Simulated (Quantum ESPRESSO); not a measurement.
Output of a Quantum ESPRESSO run (abridged):

```
     G-vector sticks info
     --------------------
     sticks:   dense  smooth     PW     G-vecs:    dense   smooth      PW
     Sum         925     745    223                18421    13323    2229

     bravais-lattice index     =            2
     lattice parameter (alat)  =      10.3299  a.u.
     unit-cell volume          =     275.5681 (a.u.)^3
     number of atoms/cell      =            2
     number of atomic types    =            2
     number of electrons       =        24.00
     number of Kohn-Sham states=           16
     kinetic-energy cutoff     =      50.0000  Ry
     charge density cutoff     =     250.0000  Ry
     scf convergence threshold =      1.0E-10
     mixing beta               =       0.7000
     number of iterations used =            8  plain     mixing
     Exchange-correlation=  SLA  PW   PBX  PBC
                           (   1   4   3   4   0   0   0)

     crystal axes: (cart. coord. in units of alat)
               a(1) = (  -0.500000   0.000000   0.500000 )
               a(2) = (   0.000000   0.500000   0.500000 )
               a(3) = (  -0.500000   0.500000   0.000000 )

     reciprocal axes: (cart. coord. in units 2 pi/alat)
               b(1) = ( -1.000000 -1.000000  1.000000 )
               b(2) = (  1.000000  1.000000  1.000000 )
               b(3) = ( -1.000000  1.000000 -1.000000 )

     ./ga_pbe_v1.4.uspp.F.UPF
     Pseudo is Ultrasoft + core correction, Zval = 19.0
     Using radial grid of  871 points,  6 beta functions with:
     Q(r) pseudized with  8 coefficients,  rinner =    1.250   1.250   1.250
                                                       1.250   1.250

     ./p_pbe_v1.5.uspp.F.UPF
     Pseudo is Ultrasoft + core correction, Zval =  5.0
     Using radial grid of  903 points,  6 beta functions with:
     Q(r) pseudized with  8 coefficients,  rinner =    1.300   1.300   1.300
                                                       1.300   1.300

     atomic species   valence    mass     pseudopotential
     Ga               19.00    69.72300     Ga( 1.00)
     P                 5.00    30.97380     P ( 1.00)

     24 Sym. Ops. (no inversion) found

     point group T_d (-43m)
     there are  5 classes
   Cartesian axes

     site n.     atom                  positions (alat units)
         1        Ga     tau(   1) = (   0.0000000   0.0000000   0.0000000  )
         2        P      tau(   2) = (  -0.2500000   0.2500000   0.2500000  )

   Crystallographic axes

     site n.     atom                  positions (cryst. coord.)
         1        Ga     tau(   1) = (  0.0000000  0.0000000  0.0000000  )
         2        P      tau(   2) = (  0.2500000  0.2500000  0.2500000  )

     number of k points=    29  Fermi-Dirac smearing, width (Ry)=  0.0015
                       cart. coord. in units 2pi/alat
        k(    1) = (   0.0000000   0.0000000   0.0000000), wk =   0.0039062
        k(    2) = (  -0.1250000   0.1250000  -0.1250000), wk =   0.0312500
        k(    3) = (  -0.2500000   0.2500000  -0.2500000), wk =   0.0312500
   [... 26 lines left out ...]

     Dense  grid:    18421 G-vectors     FFT dimensions: (  40,  40,  40)

     Smooth grid:    13323 G-vectors     FFT dimensions: (  36,  36,  36)

     Initial potential from superposition of free atoms

     starting charge      22.9998, renormalised to      24.0000

     Self-consistent Calculation

     iteration #  1     ecut=    50.00 Ry     beta= 0.70
     Davidson diagonalization with overlap

---- Real-time Memory Report at c_bands before calling an iterative solver
           102 MiB given to the printing process from OS
            34 MiB allocation reported by mallinfo(arena+hblkhd)
------------------
     ethr =  1.00E-02,  avg # of iterations =  4.0

     total energy              =    -426.18331624 Ry
     estimated scf accuracy    <       7.13248804 Ry

     iteration #  2     ecut=    50.00 Ry     beta= 0.70
     Davidson diagonalization with overlap

---- Real-time Memory Report at c_bands before calling an iterative solver
           121 MiB given to the printing process from OS
            43 MiB allocation reported by mallinfo(arena+hblkhd)
------------------
     ethr =  1.00E-02,  avg # of iterations =  3.0

     total energy              =    -430.15689830 Ry
     estimated scf accuracy    <       7.20400180 Ry

     iteration #  3     ecut=    50.00 Ry     beta= 0.70
     Davidson diagonalization with overlap

---- Real-time Memory Report at c_bands before calling an iterative solver
           122 MiB given to the printing process from OS
            43 MiB allocation reported by mallinfo(arena+hblkhd)
------------------
     ethr =  1.00E-02,  avg # of iterations =  2.0

     total energy              =    -430.96090052 Ry
     estimated scf accuracy    <       0.48710383 Ry

   [... 7 blocks of this kind left out ...]

     iteration # 11     ecut=    50.00 Ry     beta= 0.70
     Davidson diagonalization with overlap

---- Real-time Memory Report at c_bands before calling an iterative solver
           125 MiB given to the printing process from OS
            46 MiB allocation reported by mallinfo(arena+hblkhd)
------------------
     ethr =  1.32E-10,  avg # of iterations =  2.8

     total energy              =    -430.92348103 Ry
     estimated scf accuracy    <          2.1E-10 Ry

     iteration # 12     ecut=    50.00 Ry     beta= 0.70
     Davidson diagonalization with overlap

---- Real-time Memory Report at c_bands before calling an iterative solver
           125 MiB given to the printing process from OS
            46 MiB allocation reported by mallinfo(arena+hblkhd)
------------------
     ethr =  8.68E-13,  avg # of iterations =  6.9

     End of self-consistent calculation

          k = 0.0000 0.0000 0.0000 (  1639 PWs)   bands (ev):

   -86.4093 -86.4093 -86.4093  -6.8555  -6.8555  -6.8555  -6.7576  -6.7576
    -4.8218   7.6084   7.6084   7.6084   9.3616  11.5016  11.5016  11.5016

     occupation numbers
     1.0000   1.0000   1.0000   1.0000   1.0000   1.0000   1.0000   1.0000
     1.0000   1.0000   1.0000   1.0000   0.0000   0.0000   0.0000   0.0000

          k =-0.1250 0.1250-0.1250 (  1654 PWs)   bands (ev):

   -86.4094 -86.4094 -86.4093  -6.8693  -6.8509  -6.8509  -6.7576  -6.7576
    -4.6208   5.9829   7.3823   7.3823  10.0111  11.8468  11.8468  12.0587

     occupation numbers
     1.0000   1.0000   1.0000   1.0000   1.0000   1.0000   1.0000   1.0000
     1.0000   1.0000   1.0000   1.0000   0.0000   0.0000   0.0000   0.0000

   [... 27 blocks of this kind left out ...]

     the Fermi energy is     8.4952 ev

!    total energy              =    -430.92348103 Ry
     estimated scf accuracy    <          1.2E-11 Ry
     smearing contrib. (-TS)   =       0.00000000 Ry
     internal energy E=F+TS    =    -430.92348103 Ry

     The total energy is F=E-TS. E is the sum of the following terms:
     one-electron contribution =    -397.38538647 Ry
     hartree contribution      =     207.03273351 Ry
     xc contribution           =     -54.49702519 Ry
     ewald contribution        =    -186.07380288 Ry

     convergence has been achieved in  12 iterations

     Forces acting on atoms (cartesian axes, Ry/au):

     atom    1 type  1   force =     0.00000000    0.00000000    0.00000000
     atom    2 type  2   force =     0.00000000    0.00000000   -0.00000000

     Total force =     0.000000     Total SCF correction =     0.000000

          total   stress  (Ry/bohr**3)                   (kbar)     P=       16.12
   0.00010958   0.00000000   0.00000000           16.12        0.00        0.00
   0.00000000   0.00010958   0.00000000            0.00       16.12        0.00
   0.00000000   0.00000000   0.00010958            0.00        0.00       16.12

   JOB DONE.
```

What input produced this log?

Other spellings and defaults could give the same log, and not every line can be read from it. The input that was run (DFT, PBE, plane waves, GBRV 1.5 ultrasoft (PBE) pseudopotentials):

```fortran
&CONTROL
   calculation = 'scf'
   prefix = 'run'
   outdir = './tmp'
   pseudo_dir = './'
   verbosity = 'high'
   tprnfor = .true.
   tstress = .true.
/
&SYSTEM
   ibrav = 2
   celldm(1) = 10.32990440
   nat = 2
   ntyp = 2
   ecutwfc = 50
   ecutrho = 250
   occupations = 'smearing'
   smearing = 'fermi-dirac'
   degauss = 0.00147
/
&ELECTRONS
   conv_thr = 1.0d-10
/
ATOMIC_SPECIES
Ga    69.7230  ga_pbe_v1.4.uspp.F.UPF
P     30.9738  p_pbe_v1.5.uspp.F.UPF
ATOMIC_POSITIONS {crystal}
Ga    0.00000000    0.00000000    0.00000000
P     0.25000000    0.25000000    0.25000000
K_POINTS {automatic}
8 8 8  0 0 0
```

The starting cell has typed, rounded lattice constants, without a prior relaxation at this level. Its lattice was rescaled by up to half a per cent.
